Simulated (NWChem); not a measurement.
Species: C5H5F; SMILES C(=C/C#CC)/F

```xyz
11

C      0.4549    -2.9147    -0.0001
C     -0.0657    -1.5519    -0.0034
C     -0.4760    -0.4109    -0.0058
C     -1.0119     0.9030    -0.0096
C     -0.2881     2.0280     0.0077
F      1.0527     2.0280     0.0310
H      0.1056    -3.4739     0.8770
H      1.5515    -2.9187     0.0182
H      0.1351    -3.4670    -0.8926
H     -2.0934     1.0225    -0.0280
H     -0.7081     3.0287     0.0045
```
Atoms are numbered in this order, from 1.

All runs: NWChem. Coordinates come from a B3LYP/6-31G* (spherical d) optimisation. Level: PBE0/def2-SVP with SMD (1 M gas to 1 M solution), gas-phase geometry.

Problem. Order these by “solvation free energy (kcal/mol)”, lowest first: toluene; water; chloroform.

Solution. chloroform (-5.7), toluene (-4.5), water (-1.0)
